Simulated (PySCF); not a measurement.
Gas-phase reaction: 2 HCOOH + 5 C2H6 → 4 C3H8O (1-propanol) + 2 H

Energies from PySCF, thermal terms from the rigid-rotor harmonic-oscillator model, ideal gas at 1 bar. The comparison is the NASA 1993 polynomial table, which mixes measured and estimated data. † marks an energy on the PBE0/def2-TZVP geometry and frequencies; other levels use their own. MP2 and CCSD(T) freeze the core. Open shells (unrestricted): H (multiplicity 2); the rest are closed-shell singlets. B3LYP is the form with VWN-RPA correlation. MP2 isn't extrapolated to the basis-set limit. CCSD(T) isn't extrapolated to the basis-set limit. The table's entry may be an old estimate for C3H8O (1-propanol) (not checked at source).

```tsv
level	ΔH°(298 K), kJ
table	591.6
B3LYP/def2-TZVP†	674.9
CCSD(T)/def2-SVP†	610.6
M06-2X/def2-TZVP†	580.3
MP2/def2-SVP†	589.4
MP2/def2-TZVPP†	571.6
PBE/def2-SVP	614.3
PBE/def2-TZVP†	626.0
PBE0/def2-SVP†	…
PBE0/def2-TZVP	…
LDA/def2-TZVP†	…
ωB97X-V/def2-TZVP†	…
```

What belongs in the gaps?


- PBE0/def2-SVP†, ΔH°(298 K), kJ: 585.0
- PBE0/def2-TZVP, ΔH°(298 K), kJ: 595.5
- LDA/def2-TZVP†, ΔH°(298 K), kJ: 552.1
- ωB97X-V/def2-TZVP†, ΔH°(298 K), kJ: 591.6
